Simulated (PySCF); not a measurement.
Gas-phase reaction: 3 (CH3)2S = 3 CH3SH + 3 H + C3H3 (propargyl)

Computed with PySCF (xtb for GFN2) and rigid-rotor harmonic-oscillator thermochemistry at 1 bar. † marks an energy on the PBE0/def2-TZVP geometry and frequencies; other levels use their own. MP2 freezes the core. Open shells (unrestricted): H (multiplicity 2), C3H3 (propargyl) (multiplicity 2); the rest are closed-shell singlets. GFN2 has no spin-polarisation term. B3LYP is the form with VWN-RPA correlation. MP2 isn't extrapolated to the basis-set limit; its ΔH°(298 K) is 1012.5 kJ in def2-SVP and 1059.8 kJ in def2-TZVPP. The harmonic model lacks anharmonicity and excited electronic states, which grow with temperature; levels with a mode under 35 cm⁻¹ are left out. Internal rotation in (CH3)2S, CH3SH is treated as a harmonic vibration of one conformer, which makes the entropy rough. Warning, spin contamination: C3H3 (propargyl) (MP2/def2-SVP†, MP2/def2-TZVPP†).

| level | ΔE electronic, kJ | ΔH°(298 K), kJ | ΔS°(298 K), J/K | ΔG°(2500 K), kJ |
|---|---|---|---|---|
| B3LYP/def2-TZVP† | 1116 | 1013 | 508 | -342 |
| BLYP/def2-TZVP† | 1076 | 973 | 508 | -382 |
| GFN2-xTB | 1301 | 1195 | 503 | -149 |
| MP2/def2-SVP† | 1116 | 1013 | 508 | -343 |
| MP2/def2-TZVPP† | 1163 | 1060 | 508 | -296 |
| PBE/def2-SVP | 1116 | 1018 | 507 | -328 |
| PBE/def2-TZVP† | 1118 | 1015 | 508 | -341 |
| PBE0/def2-QZVP† | 1140 | 1037 | 508 | -319 |
| PBE0/def2-SVP† | 1137 | 1034 | 508 | -322 |
| LDA/def2-TZVP† | 1264 | 1161 | 508 | -195 |
| ωB97X-V/def2-TZVP† | 1169 | 1065 | 508 | -290 |
ΔH° is lowest at BLYP/def2-TZVP† and highest at GFN2-xTB. No reference value is set beside these.
